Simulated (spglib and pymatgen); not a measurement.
Co₃Mo₃C: one structure

A powder of Co3Mo3C is cubic.

Simulated powder pattern, Cu Kα1, λ = 1.54056 Å (kinematic, ideal powder, no thermal factors, no anomalous dispersion; the 18 strongest lines at most, above 1 %, up to 2θ = 90°):

```csv
2θ (°),I/Imax (%)
13.85,1.8
22.71,3.5
32.33,10
35.33,15
39.88,41
42.41,100
46.38,46
49.37,8.1
55.00,5.3
59.62,6.3
64.64,8.4
69.47,10
72.41,34
74.15,9.2
78.72,5.0
79.28,2.4
83.22,1.7
87.67,17
```

Q: Assign Miller indices and find the cell.

A: With 1/d² = (h² + k² + l²)/a², the values of sin²θ stand in the ratios 3 : 8 : 16 : 19 : 24 : 27 : 32 : 36 : 44 : 51 : 59 : 67 : 72 : 75 : 83 : 84 : 91 : 99. Centring F, a = 11.066 Å, b = 11.066 Å, c = 11.066 Å, α = 90.00°, β = 90.00°, γ = 90.00°. Lines: 13.85° (111), 22.71° (220), 32.33° (400), 35.33° (331), 39.88° (422), 42.41° (511)+(333), 46.38° (440), 49.37° (442), 55.00° (622), 59.62° (551)+(711), 64.64° (731)+(553), 69.47° (733), 72.41° (822)+(660), 74.15° (555)+(751), 78.72° (753)+(911), 79.28° (842), 83.22° (931), 87.67° (933)+(771). The structure behind the pattern has space group Fd-3m, origin choice 1 (No. 227); the lines alone need not fix it.

The structure is the DFT-relaxed one (GGA, GGA+U or r2SCAN) of Materials Project entry mp-1194380. Worked out with spglib and pymatgen to 0.01 Å.
